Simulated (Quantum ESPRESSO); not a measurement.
**Quick settings and what they miss: MgAu3 (P1, 8 atoms in the cell)**

Self-consistent single point.

```xyz
8
Lattice="5.7888 0.0000 0.0000 -2.8944 5.0132 0.0000 0.0000 0.0000 4.7757" Properties=species:S:1:pos:R:3 pbc="T T T"
Mg     2.9598     1.6743     1.2213
Mg     0.0150     3.3477     3.5519
Au    -0.0334     1.6484     1.1715
Au     2.9087     3.3107     3.5600
Au     4.3194     0.9109     3.5352
Au    -1.4779     4.1711     1.2200
Au     1.4372     4.1758     1.1815
Au     1.4488     0.8139     3.6613
```

Level of theory: PBEsol, GBRV 1.5 ultrasoft (PBESOL) pseudopotentials (plane waves; Quantum ESPRESSO 7.5).

Base settings: ecutwfc = 40 Ry; ecutrho = 320 Ry; occupations = smearing; smearing = mp; degauss = 0.0147 Ry; potentials = {Mg: mg_pbesol_v1.4.uspp.F.UPF, Au: au_pbesol_v1.uspp.F.UPF}; K_POINTS = automatic 3 3 3 0 0 0; conv_thr = 1e-10 Ry; mixing_beta = 0.3.

Tight run (finer mesh or higher cutoff; not a proven limit): ecutwfc: 40 Ry → 56 Ry; ecutrho: 320 Ry → 448 Ry; conv_thr: 1e-10 Ry → 7.3e-11 Ry; K_POINTS: automatic 3 3 3 0 0 0 → automatic 5 5 5 0 0 0. It gave Fermi level (on the code's own zero) 13.24 eV; pressure -3.04 GPa; largest force (vector length) 0.619 eV/Å.

Quick runs, as changes from the base:
- A: the base itself
- B: ecutwfc: 40 Ry → 24 Ry; ecutrho: 320 Ry → 192 Ry; K_POINTS: automatic 3 3 3 0 0 0 → automatic 1 1 1 0 0 0
- C: ecutwfc: 40 Ry → 24 Ry; ecutrho: 320 Ry → 192 Ry; smearing: mp → fd
- D: pseudopotentials: {Mg: mg_pbesol_v1.4.uspp.F.UPF, Au: au_pbesol_v1.uspp.F.UPF} → {Mg: mg_lda_v1.4.uspp.F.UPF, Au: au_lda_v1.uspp.F.UPF}; K_POINTS: automatic 3 3 3 0 0 0 → automatic 4 4 4 0 0 0 [LDA (PZ)]

Energies are extrapolated to zero smearing width, which holds to low order in the width alone (under cold and Methfessel-Paxton smearing the free energy itself is taken).

Dashes: energy of D, another energy zero.

† marks runs with another functional, U, potentials or spin treatment: their distance from the tight run is not a convergence error alone.

The count of work is k-points × plane waves × bands × iterations; it is no time. Core times come from one kind of shared machine and are given to one figure; runs under 30 s give none.

The starting cell comes from a database of computed structures (which also holds hypothetical and non-ambient phases and stackings), without a prior relaxation at this level. Its atoms were displaced at random from the sites of space group no. 194. In the base run, with a pressure of about -3 GPa the cell is away from its equilibrium volume at this level. Without a gap this mesh is coarse (it stands for a supercell whose shortest vector is 14 Å).

```
run  energy less tight (meV/atom)  pressure less tight (GPa)  largest miss in a force vector (eV/Å)  count of work / tight  core time / tight (rough)
---  ----------------------------  -------------------------  -------------------------------------  ---------------------  -------------------------
A                            19.5                       0.03                                  0.141                   0.13                        0.2
B                          1764.9                     -14.96                                  0.954                 0.0060                       0.05
C                           402.5                     -21.65                                  0.124                  0.062                        0.1
D†                              –                      -3.89                                  0.108                   0.35                        0.5
```

Among the runs at the tight run's level, the energy misses run from 19.5 to 1764.9 meV/atom.

Left out of this page: 2 runs of the series outside the window shown, repeating another row's setting, or not comparable.
